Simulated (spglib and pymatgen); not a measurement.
Space group P2₁/c (No. 14); a = 12.7398 Å, b = 7.5943 Å, c = 12.0774 Å, α = 90.00°, β = 108.30°, γ = 90.00°

```
atom  site  symmetry       x       y       z
----  ----  --------  ------  ------  ------
K       4e         1  0.1827  0.5695  0.2344
K       4e         1  0.1811  0.0709  0.3865
K       4e         1  0.4054  0.0549  0.1456
Mo      2d        -1  0.5000  0.0000  0.5000
Mo      2a        -1  0.0000  0.0000  0.0000
Cl      4e         1  0.3804  0.4963  0.1234
Cl      4e         1  0.8513  0.2025  0.0059
Cl      4e         1  0.0004  0.3678  0.3133
Cl      4e         1  0.6313  0.3202  0.1487
Cl      4e         1  0.1473  0.2064  0.1054
Cl      4e         1  0.4068  0.2708  0.4013
```

Q: Expand the sites to the full conventional cell.

A: 40 atoms, in fractional coordinates:

```csv
atom,x,y,z
K,0.1827,0.5695,0.2344
K,0.1827,0.9305,0.7344
K,0.8173,0.0695,0.2656
K,0.8173,0.4305,0.7656
K,0.1811,0.0709,0.3865
K,0.1811,0.4291,0.8865
K,0.8189,0.5709,0.1135
K,0.8189,0.9291,0.6135
K,0.4054,0.0549,0.1456
K,0.4054,0.4451,0.6456
K,0.5946,0.5549,0.3544
K,0.5946,0.9451,0.8544
Mo,0.5000,0.0000,0.5000
Mo,0.5000,0.5000,0.0000
Mo,0.0000,0.0000,0.0000
Mo,0.0000,0.5000,0.5000
Cl,0.3804,0.0037,0.6234
Cl,0.3804,0.4963,0.1234
Cl,0.6196,0.5037,0.8766
Cl,0.6196,0.9963,0.3766
Cl,0.1487,0.7025,0.4941
Cl,0.1487,0.7975,0.9941
Cl,0.8513,0.2025,0.0059
Cl,0.8513,0.2975,0.5059
Cl,0.0004,0.1322,0.8133
Cl,0.0004,0.3678,0.3133
Cl,0.9996,0.6322,0.6867
Cl,0.9996,0.8678,0.1867
Cl,0.3687,0.6798,0.8513
Cl,0.3687,0.8202,0.3513
Cl,0.6313,0.1798,0.6487
Cl,0.6313,0.3202,0.1487
Cl,0.1473,0.2064,0.1054
Cl,0.1473,0.2936,0.6054
Cl,0.8527,0.7064,0.3946
Cl,0.8527,0.7936,0.8946
Cl,0.4068,0.2292,0.9013
Cl,0.4068,0.2708,0.4013
Cl,0.5932,0.7292,0.5987
Cl,0.5932,0.7708,0.0987
```

Coordinates from mp-27643 of the Materials Project (computed, not measured). Worked out with spglib and pymatgen to 0.01 Å.
